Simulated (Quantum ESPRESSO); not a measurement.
Output of a Quantum ESPRESSO run (abridged):

```
     G-vector sticks info
     --------------------
     sticks:   dense  smooth     PW     G-vecs:    dense   smooth      PW
     Sum        3685    2955    809               142295   101859   14639

     bravais-lattice index     =            0
     lattice parameter (alat)  =      15.6553  a.u.
     unit-cell volume          =    2978.8221 (a.u.)^3
     number of atoms/cell      =           36
     number of atomic types    =            4
     number of electrons       =       216.00
     number of Kohn-Sham states=          130
     kinetic-energy cutoff     =      40.0000  Ry
     charge density cutoff     =     200.0000  Ry
     scf convergence threshold =      1.0E-09
     mixing beta               =       0.7000
     number of iterations used =            8  plain     mixing
     Exchange-correlation=  SLA  PZ   NOGX NOGC
                           (   1   1   0   0   0   0   0)

     crystal axes: (cart. coord. in units of alat)
               a(1) = (   0.815324   0.470728   0.337138 )
               a(2) = (  -0.815324   0.470728   0.337138 )
               a(3) = (   0.000000  -0.941455   0.337138 )

     reciprocal axes: (cart. coord. in units 2 pi/alat)
               b(1) = (  0.613253  0.354062  0.988714 )
               b(2) = ( -0.613253  0.354062  0.988714 )
               b(3) = (  0.000000 -0.708124  0.988714 )

     ./cd_lda_v1.uspp.F.UPF
     Pseudo is Ultrasoft + core correction, Zval = 12.0
     Using radial grid of  889 points,  6 beta functions with:
     Q(r) pseudized with  6 coefficients,  rinner =    1.000   1.000   1.000
                                                       1.000   1.000

     ./p_lda_v1.5.uspp.F.UPF
     Pseudo is Ultrasoft + core correction, Zval =  5.0
     Using radial grid of  903 points,  6 beta functions with:
     Q(r) pseudized with  8 coefficients,  rinner =    1.300   1.300   1.300
                                                       1.300   1.300

   [... lines left out ...]
         6        Cd     tau(   6) = (  -0.5524343   0.1533300   0.4302191  )
   [... 25 lines left out ...]
        32        H      tau(  32) = (   0.1089640   0.1204596   0.6340552  )
        33        H      tau(  33) = (  -0.1646743   0.0304259   0.6311848  )
        34        H      tau(  34) = (  -0.0527042   0.1503117   0.3762405  )
        35        H      tau(  35) = (  -0.1067700  -0.1272951   0.3829007  )
        36        H      tau(  36) = (   0.1645438  -0.0347991   0.3664487  )

     number of k points=     4  Marzari-Vanderbilt smearing, width (Ry)=  0.0200
                       cart. coord. in units 2pi/alat
        k(    1) = (   0.0000000   0.0000000   0.7415356), wk =   0.5000000
        k(    2) = (   0.0000000   0.3540618   0.2471786), wk =   0.5000000
        k(    3) = (  -0.3066265  -0.1770309   0.2471785), wk =   0.5000000
        k(    4) = (   0.3066265  -0.1770309   0.2471785), wk =   0.5000000

     Dense  grid:   142295 G-vectors     FFT dimensions: (  72,  72,  72)

     Smooth grid:   101859 G-vectors     FFT dimensions: (  64,  64,  64)

     Initial potential from superposition of free atoms

     starting charge     212.9989, renormalised to     216.0000

     negative rho (up, down):  1.222E-01 0.000E+00
     Self-consistent Calculation

     iteration #  1     ecut=    40.00 Ry     beta= 0.70
     Davidson diagonalization with overlap
     ethr =  1.00E-02,  avg # of iterations =  3.0

     negative rho (up, down):  1.224E-01 0.000E+00

     total energy              =   -1367.43284689 Ry
     estimated scf accuracy    <       5.05684740 Ry

     iteration #  2     ecut=    40.00 Ry     beta= 0.70
     Davidson diagonalization with overlap
     ethr =  2.34E-03,  avg # of iterations =  3.0

     negative rho (up, down):  1.238E-01 0.000E+00

     total energy              =   -1368.37924415 Ry
     estimated scf accuracy    <       6.90179100 Ry

     iteration #  3     ecut=    40.00 Ry     beta= 0.70
     Davidson diagonalization with overlap
     ethr =  2.34E-03,  avg # of iterations =  2.0

     negative rho (up, down):  1.237E-01 0.000E+00

     total energy              =   -1369.68783719 Ry
     estimated scf accuracy    <       0.08651187 Ry

   [... 9 blocks of this kind left out ...]

     iteration # 13     ecut=    40.00 Ry     beta= 0.70
     Davidson diagonalization with overlap
     ethr =  3.33E-12,  avg # of iterations =  5.5

     negative rho (up, down):  1.242E-01 0.000E+00

     total energy              =   -1369.73261463 Ry
     estimated scf accuracy    <          2.1E-09 Ry

     iteration # 14     ecut=    40.00 Ry     beta= 0.70
     Davidson diagonalization with overlap
     ethr =  9.70E-13,  avg # of iterations =  2.8

     negative rho (up, down):  1.242E-01 0.000E+00
     End of self-consistent calculation

          k = 0.0000 0.0000 0.7415 ( 12701 PWs)   bands (ev):

   -15.7312 -15.5304 -15.4196 -15.3345 -15.2227 -15.1880 -13.6973 -13.6618
   -13.4368 -13.3833 -13.3318 -13.2121 -13.1443 -13.0113 -12.9076 -12.8466
   -12.6622 -12.1964  -4.6180  -4.4016  -4.2593  -4.0140  -3.6508  -3.5988
    -2.6667  -2.5795  -2.5443  -2.4404  -2.4078  -2.3312  -2.2607  -2.2509
    -2.1921  -2.1405  -2.1097  -2.0382  -2.0174  -1.9211  -1.9036  -1.7824
    -1.7302  -1.6865  -1.6441  -1.6147  -1.5527  -1.5295  -1.4813  -1.4380
    -1.3973  -1.3535  -1.3211  -1.2604  -1.2307  -1.1307  -1.0690  -0.8474
    -0.8292  -0.6639  -0.6494  -0.5978  -0.5454  -0.3861  -0.2186  -0.1611
    -0.0387   0.0622   0.0954   0.1713   0.3107   0.6024   0.7370   0.7976
     0.9917   1.1970   1.2943   1.3859   1.4261   1.5768   1.6297   1.7412
     1.9211   2.0139   2.1097   2.1830   2.2360   2.2957   2.3675   2.4809
     2.5357   2.6994   2.8291   2.9103   2.9706   3.0942   3.1432   3.2537
     3.2935   3.4420   3.4996   3.5967   3.6687   3.7667   3.8064   3.9547
     4.0572   4.1221   4.2176   4.3210   8.9275   9.1097   9.2126   9.6127
     9.8227   9.9891  10.1953  10.5161  10.7119  10.9336  11.2036  11.3527
    11.4584  11.5335  11.7987  11.9234  12.0821  12.4992  12.6513  12.7164
    13.0258  13.0460

          k = 0.0000 0.3541 0.2472 ( 12710 PWs)   bands (ev):

   -15.7390 -15.5365 -15.4095 -15.3270 -15.2166 -15.1928 -13.7021 -13.6679
   -13.4392 -13.4020 -13.3034 -13.2184 -13.1438 -13.0130 -12.8879 -12.8594
   -12.6639 -12.1964  -4.6871  -4.3723  -4.2446  -4.0369  -3.6231  -3.5406
    -2.6211  -2.5409  -2.5052  -2.4269  -2.3594  -2.3238  -2.2843  -2.2351
    -2.1678  -2.1470  -2.0823  -2.0548  -2.0090  -1.9493  -1.8761  -1.8347
    -1.7503  -1.7082  -1.6759  -1.6068  -1.5610  -1.5315  -1.4972  -1.4625
    -1.4135  -1.3539  -1.3152  -1.2972  -1.2471  -1.2113  -1.0335  -0.9025
    -0.8629  -0.7895  -0.5837  -0.5361  -0.4006  -0.3661  -0.3246  -0.2563
    -0.1229   0.0314   0.1390   0.2231   0.2830   0.4605   0.5621   0.8457
     0.9471   1.0817   1.3180   1.4955   1.6455   1.7463   1.7564   1.8997
   [... lines left out ...]
     the Fermi energy is     6.2007 ev
!    total energy              =   -1369.73261463 Ry
   [... lines left out ...]

     negative rho (up, down):  1.242E-01 0.000E+00

     Forces acting on atoms (cartesian axes, Ry/au):

     atom    1 type  1   force =    -0.00876331    0.01866240   -0.00756381
     atom    2 type  1   force =     0.04845656   -0.02629226    0.01594518
     atom    3 type  1   force =    -0.04027950   -0.02231703   -0.01117227
     atom    4 type  1   force =     0.02168516    0.00530541    0.01163493
     atom    5 type  1   force =    -0.00013127    0.00422597   -0.02322423
     atom    6 type  1   force =    -0.00187928    0.02617658    0.00742022
   [... 25 lines left out ...]
     atom   32 type  4   force =    -0.00590949    0.00701375   -0.01459990
     atom   33 type  4   force =     0.01537266    0.01244160   -0.01687730
     atom   34 type  4   force =     0.03250002   -0.01688954    0.02813149
     atom   35 type  4   force =     0.00602654   -0.00314948    0.01081477
     atom   36 type  4   force =    -0.11076363   -0.05437335    0.08714219

     Total force =     0.615355     Total SCF correction =     0.000062

     negative rho (up, down):  1.242E-01 0.000E+00
          total   stress  (Ry/bohr**3)                   (kbar)     P=       -0.15
   0.00021412   0.00005157   0.00002778           31.50        7.59        4.09
   0.00005157  -0.00002805  -0.00007502            7.59       -4.13      -11.04
   0.00002778  -0.00007502  -0.00018912            4.09      -11.04      -27.82

   JOB DONE.
```

Q: Reconstruct the input of this run.

A: Other spellings and defaults could give the same log, and not every line can be read from it. The input that was run (DFT, LDA (PZ), plane waves, GBRV 1.5 ultrasoft (LDA) pseudopotentials):

```fortran
&control
   calculation = 'scf'
   prefix = 'run'
   outdir = './work'
   pseudo_dir = './'
   tprnfor = .true.
   tstress = .true.
/
&system
   ibrav = 0
   nat = 36
   ntyp = 4
   ecutwfc = 40
   ecutrho = 200
   occupations = 'smearing'
   smearing = 'cold'
   degauss = 0.019992
/
&electrons
   conv_thr = 1.0d-9
/
ATOMIC_SPECIES
Cd   112.4140  cd_lda_v1.uspp.F.UPF
P     30.9738  p_lda_v1.5.uspp.F.UPF
O     15.9990  o_lda_v1.2.uspp.F.UPF
H      1.0080  h_lda_v1.4.uspp.F.UPF
CELL_PARAMETERS angstrom
   6.754500000     3.899712000     2.793000000
  -6.754500000     3.899712000     2.793000000
   0.000000000    -7.799425000     2.793000000
ATOMIC_POSITIONS crystal
Cd    0.687100000    0.857907000    0.178809000
Cd    0.171300000    0.687823000    0.853981000
Cd    0.871772000    0.172122000    0.679798000
Cd    0.313012000    0.142416000    0.824264000
Cd    0.830266000    0.325047000    0.150937000
Cd    0.140870000    0.818434000    0.316787000
P     0.738031000    0.529288000    0.878704000
P     0.881806000    0.741622000    0.529830000
P     0.531408000    0.886776000    0.739917000
P     0.263622000    0.473436000    0.126406000
P     0.122013000    0.256362000    0.476375000
P     0.484431000    0.133470000    0.271559000
O     0.847429000    0.733399000    0.058055000
O     0.054333000    0.835788000    0.735465000
O     0.731685000    0.058963000    0.848152000
O     0.143320000    0.259521000    0.929196000
O     0.942229000    0.159123000    0.270255000
O     0.259924000    0.938154000    0.149163000
O     0.622680000    0.360524000    0.903848000
O     0.921732000    0.628534000    0.371915000
O     0.364299000    0.910207000    0.621600000
O     0.385170000    0.637922000    0.082126000
O     0.070679000    0.371363000    0.623598000
O     0.629096000    0.081323000    0.376847000
O     0.862969000    0.484201000    0.807726000
O     0.803518000    0.871610000    0.474532000
O     0.493855000    0.822043000    0.877141000
O     0.127024000    0.518857000    0.191377000
O     0.188905000    0.129053000    0.524698000
O     0.527391000    0.194623000    0.131502000
H     0.606088000    0.535935000    0.730093000
H     0.736372000    0.602727000    0.541599000
H     0.533847000    0.735821000    0.602516000
H     0.392893000    0.457535000    0.265555000
H     0.268032000    0.398986000    0.468720000
H     0.450899000    0.249085000    0.386955000
K_POINTS automatic
2 2 2  1 1 1
```

The starting cell comes from a database of published, mostly measured structures (it also holds non-ambient and calculated ones), without a prior relaxation at this level. Its atoms were displaced at random from the sites of space group no. 148. Forces in this geometry exceed 1 eV/Å.
